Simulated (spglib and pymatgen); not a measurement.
**GdCoC2: one structure**

Space group Amm2 (No. 38); a = 3.643 Å, b = 4.484 Å, c = 6.004 Å, α = β = γ = 90.00°

```json
[
 {"atom": "Gd", "site": "2a", "symmetry": "mm2", "x": "0.0000", "y": "0.0000", "z": "0.0039"},
 {"atom": "Co", "site": "2b", "symmetry": "mm2", "x": "0.5000", "y": "0.5000", "z": "0.8883"},
 {"atom": "C", "site": "4e", "symmetry": "m..", "x": "0.5000", "y": "0.3467", "z": "0.1964"}
]
```

Question: Which lines does a powder of this crystal give with Mo Kα radiation (λ = 0.71073 Å)?

Answer: Simulated powder pattern, Mo Kα, λ = 0.71073 Å (kinematic, ideal powder, no thermal factors, no anomalous dispersion; the 30 strongest lines at most, above 1 %, up to 2θ = 45°):

| 2θ (°) | d (Å) | I/Imax (%) | hkl |
|---|---|---|---|
| 11.20 | 3.643 | 6.1 | (100) |
| 11.35 | 3.593 | 30 | (011) |
| 13.60 | 3.002 | 20 | (002) |
| 15.97 | 2.558 | 100 | (111) |
| 17.65 | 2.317 | 26 | (102) |
| 18.24 | 2.242 | 18 | (020) |
| 21.45 | 1.909 | 5.3 | (120) |
| 22.43 | 1.828 | 20 | (013) |
| 22.50 | 1.821 | 13 | (200) |
| 22.82 | 1.796 | 14 | (022) |
| 25.13 | 1.634 | 10 | (113) |
| 25.27 | 1.625 | 8.2 | (211) |
| 25.49 | 1.611 | 16 | (122) |
| 26.38 | 1.557 | 7.2 | (202) |
| 28.37 | 1.450 | 3.8 | (031) |
| 29.12 | 1.414 | 9.3 | (220) |
| 29.67 | 1.388 | 9.1 | (104) |
| 30.58 | 1.347 | 15 | (131) |
| 31.98 | 1.290 | 13 | (213) |
| 32.26 | 1.279 | 9.7 | (222) |
| 34.53 | 1.198 | 4.0 | (033) |
| 35.05 | 1.180 | 11 | (124) |
| 35.68 | 1.160 | 4.4 | (015) |
| 35.99 | 1.150 | 9.0 | (311) |
| 36.40 | 1.138 | 4.3 | (133) |
| 36.51 | 1.135 | 3.5 | (231) |
| 41.37 | 1.006 | 3.4 | (322) |
| 41.60 | 1.001 | 5.1 | (233)+(006) |
| 42.60 | 0.978 | 4.8 | (215) |
| 44.88 | 0.931 | 4.0 | (331) |

Coordinates from mp-1018146 of the Materials Project (computed, not measured). (spglib and pymatgen; tolerance 0.01 Å.)
